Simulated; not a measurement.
Te₂Mo in R3m

```cif
data_Mo3Te6
_chemical_formula_sum 'Mo3 Te6'
_space_group_name_H-M_alt 'R3m :H'
_space_group_IT_number 160
_space_group_name_Hall 'R 3 -2"'
_cell_length_a 3.55670
_cell_length_b 3.55670
_cell_length_c 23.65022
_cell_angle_alpha 90.000
_cell_angle_beta 90.000
_cell_angle_gamma 120.000
loop_
_atom_site_label
_atom_site_type_symbol
_atom_site_symmetry_multiplicity
_atom_site_Wyckoff_symbol
_atom_site_fract_x
_atom_site_fract_y
_atom_site_fract_z
_atom_site_occupancy
Mo1 Mo 3 a 0.00000 0.00000 0.00001 1
Te1 Te 3 a 0.00000 0.00000 0.25691 1
Te2 Te 3 a 0.00000 0.00000 0.40979 1
```

How many optical modes are there at Γ, of which symmetry, and which show in IR and Raman spectra?

Point group 3m, 3 atoms in the primitive cell, 9 modes. Γ = 3A1 + 3E. Acoustic: A1 + E. IR active: 2A1 + 2E. Raman active: 2A1 + 2E. Silent: none. (Labels as in phonopy's character tables, standard setting.)

Cell and atoms are relaxed ones (PBE, not spin-polarised, no dispersion term). These elements were put into this structure type; it need not be a real phase. Worked out with spglib and pymatgen to 0.01 Å.
